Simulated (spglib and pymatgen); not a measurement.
This cell was written in a non-standard basis with a shifted origin.

```
CELL_PARAMETERS angstrom
     -6.79736    -4.26092     7.21039
      0.00000    -4.26092     0.00000
      6.79736     0.00000     0.00000
ATOMIC_POSITIONS crystal
  Ga 0.33831 0.22533 0.01479
  Ga 0.83831 0.22533 0.66157
  Ga 0.99589 0.56775 0.17237
  Ga 0.49589 0.56775 0.81915
  Ho 0.72067 0.84297 0.23981
  Ho 0.11353 0.95011 0.59413
  Ho 0.61353 0.95011 0.63267
  Ho 0.22067 0.84297 0.20127
  Ni 0.82337 0.24027 0.03251
  Ni 0.51083 0.55281 0.21997
  Ni 0.32337 0.24027 0.61397
  Ni 0.01083 0.55281 0.80143
```

Find the space group, the conventional cell and the occupied Wyckoff positions.

Orthorhombic, point group mmm, Pearson symbol oP12; the primitive cell holds 12 atoms. Sites, in one of the equivalent choices of origin:

Space group Pnma (No. 62); a = 6.7974 Å, b = 4.2609 Å, c = 7.2104 Å, α = β = γ = 90.00°

```csv
atom,site,symmetry,x,y,z
Ho,4c,.m.,0.0193,0.2500,0.8036
Ga,4c,.m.,0.1766,0.2500,0.4212
Ni,4c,.m.,0.2907,0.2500,0.0937
```

Structure: Materials Project mp-11442, relaxed with DFT. By spglib and pymatgen, symprec 0.01 Å.
